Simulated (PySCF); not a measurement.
Vertical excitations of a molecule C₂H₁₁FSi₃ from TDA-PBE/def2-SVPD run with PySCF 2.14.0, as energy in eV (oscillator strength): 6.05 (0.004), 6.36 (0.044), 6.68 (0.029), 6.70 (0.045), 6.95 (0.002), 7.01 (0.009). Lowest triplet (TDA): 5.67 eV. Coordinates come from a B3LYP-D3(BJ)/def2-SVP optimisation. The values are those of a single conformer.

Which molecule gave these data?
A) C[SiH2]C[Si@@H](F)[SiH3]
B) C[Si@@H]([SiH3])[C@@H](F)[SiH3]
C) F[C@@H]([SiH3])[SiH2]C[SiH3]
D) C[C@@H]([SiH3])[SiH2][SiH2]F

C, F[C@@H]([SiH3])[SiH2]C[SiH3]
